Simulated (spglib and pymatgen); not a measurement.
This cell was written in a non-standard basis with a shifted origin.

```
CELL_PARAMETERS angstrom
     -7.90321     4.77849    10.10312
      7.90321     4.77849     0.00000
     -7.90321     0.00000     0.00000
ATOMIC_POSITIONS crystal
  Lu 0.50075 0.04682 0.27204
  Lu 0.37985 0.66772 0.52250
  Lu 0.00075 0.04682 0.78070
  Lu 0.87985 0.66772 0.01384
  Ni 0.74982 0.04677 0.21099
  Ni 0.45764 0.58993 0.69818
  Ni 0.69833 0.34924 0.82010
  Ni 0.53915 0.50842 0.90244
  Ni 0.19833 0.34924 0.44232
  Ni 0.18227 0.36530 0.97444
  Ni 0.13078 0.16581 0.08159
  Ni 0.63078 0.66777 0.45103
  Ni 0.24982 0.54873 0.84547
  Ni 0.42296 0.12461 0.09636
  Ni 0.74982 0.54873 0.71295
  Ni 0.13078 0.66777 0.58355
  Ni 0.34145 0.20612 0.89210
  Ni 0.68227 0.36530 0.35222
  Ni 0.95764 0.58993 0.52700
  Ni 0.92296 0.12461 0.26754
  Ni 0.63078 0.16581 0.94907
  Ni 0.24982 0.04677 0.34351
  Ni 0.03915 0.50842 0.99670
  Ni 0.84145 0.20612 0.79784
  Sn 0.57960 0.96797 0.50837
  Sn 0.07960 0.96797 0.22897
  Sn 0.30100 0.74657 0.28617
  Sn 0.80100 0.74657 0.56557
```

**Question.** Determine the space group and list the independent atoms.

**Answer.** Orthorhombic, point group mmm, Pearson symbol oP28; the primitive cell holds 28 atoms. Sites, in one of the equivalent choices of origin:

Space group Pnma (No. 62); a = 7.9032 Å, b = 4.7785 Å, c = 10.1031 Å, α = 90.00°, β = 90.00°, γ = 90.00°

| atom | site | symmetry | x | y | z |
|---|---|---|---|---|---|
| Lu | 4c | .m. | 0.2457 | 0.7500 | 0.4395 |
| Ni | 4c | .m. | 0.0856 | 0.2500 | 0.4827 |
| Ni | 4c | .m. | 0.1889 | 0.2500 | 0.2580 |
| Ni | 4c | .m. | 0.4529 | 0.2500 | 0.4011 |
| Ni | 8d | 1 | 0.0663 | 0.0010 | 0.6905 |
| Sn | 4c | .m. | 0.1397 | 0.7500 | 0.1393 |

Structure: Materials Project mp-865201, relaxed with DFT. (spglib and pymatgen; tolerance 0.01 Å.)
